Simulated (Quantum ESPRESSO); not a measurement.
# Cs$_{2}$LiGaF$_{6}$ (changed cell): field gradients at the nuclei

```xyz
10
Lattice="6.3609 0.0000 0.0000 -3.1804 5.5087 0.0000 0.0000 0.0000 5.1796" Properties=species:S:1:pos:R:3 pbc="T T T"
Cs     3.1804     1.8362     3.8303
Cs     0.0000     3.6725     1.3493
Li     0.0000     0.0000     2.5898
Ga     0.0000     0.0000     0.0000
F      1.3200     0.7621     1.1876
F      1.8604     4.7466     3.9920
F      5.0408     0.7621     1.1876
F     -1.8604     4.7466     3.9920
F      3.1804     3.9844     1.1876
F      0.0000     1.5243     3.9920
```
The cell was made here from a computed Materials Project entry: Cs1 and its equivalents moved by 0.04 Å along (0.00, 0.00, 1.00), space group kept. The parent is Cs2LiGaF6 in P-3m1; whether this form has been observed was not checked. Stability against distortions was not tested.

Convention: |Vzz| is the largest principal value, η_Q = (Vxx − Vyy)/Vzz, |C_Q| = |eQVzz/h|. Cores are frozen. Against all-electron runs on small test molecules, this scheme's |Vzz| missed by −8 % on Ga, −6 to +4 % (−29 % in KF) on F. Cs had no test against all-electron runs. Spin–orbit coupling is left out, a limit on Cs. The structure is static (0 K, no zero-point motion).

Quadrupole moments taken as inputs (sizes, barn, from the tables of PySCF and pymatgen): ¹³³Cs 0.00343, ⁷Li 0.0401, ⁶⁹Ga 0.171.

### Question
What do the calculations give at each independent site (field gradients by PBE PAW (JTH datasets; density from pw.x of a modified build of Quantum ESPRESSO, gradients reconstructed from it by a script), 22.5 Ha, k-mesh 4×4×5 through Γ)?

### Answer
```json
[
 {"site": "Cs (atoms 1, 2)", "site symmetry": "3m", "Vzz (a.u.)": "0.394", "η_Q": "0.00", "∣C_Q∣ (MHz)": "0.32 (¹³³Cs)"},
 {"site": "Li (atom 3)", "site symmetry": "-3m", "Vzz (a.u.)": "under 0.02", "η_Q": "–", "∣C_Q∣ (MHz)": "under 0.19 (⁷Li)"},
 {"site": "Ga (atom 4)", "site symmetry": "-3m", "Vzz (a.u.)": "-0.220", "η_Q": "0.00", "∣C_Q∣ (MHz)": "8.83 (⁶⁹Ga)"},
 {"site": "F (atoms 5, 6, 7, 8, 9, 10)", "site symmetry": "m", "Vzz (a.u.)": "0.891", "η_Q": "0.22", "∣C_Q∣ (MHz)": "–"}
]
```
